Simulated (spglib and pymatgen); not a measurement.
A powder of Hf$_{4}$NiP is tetragonal.

Simulated powder pattern, Fe Kα, λ = 1.93735 Å (kinematic, ideal powder, no thermal factors, no anomalous dispersion; the 18 strongest lines at most, above 1 %, up to 2θ = 90°):

```
2θ (°)  I/Imax (%)
------  ----------
17.34          1.4
24.62          4.1
35.10          6.8
43.39           18
45.22          100
50.48          3.1
50.52           11
56.94           20
56.99           14
74.17          2.9
74.21          7.3
79.52          6.9
80.85           15
80.93           21
84.78          2.6
```

### Question
Index the lines and give the lattice centring and cell parameters.

### Answer
Centring P, a = b = 6.4255 Å, c = 5.2404 Å, α = β = γ = 90.00°. Lines: 17.34° (100), 24.62° (110), 35.10° (200), 43.39° (002), 45.22° (211), 50.48° (220), 50.52° (112), 56.94° (310), 56.99° (202), 74.17° (400), 74.21° (312), 79.52° (330), 80.85° (411), 80.93° (213), 84.78° (420). The structure behind the pattern has space group P4/mcc (No. 124); the lines alone need not fix it.

The structure is the DFT-relaxed one (GGA, GGA+U or r2SCAN) of Materials Project entry mp-1102542. Worked out with spglib and pymatgen to 0.01 Å.
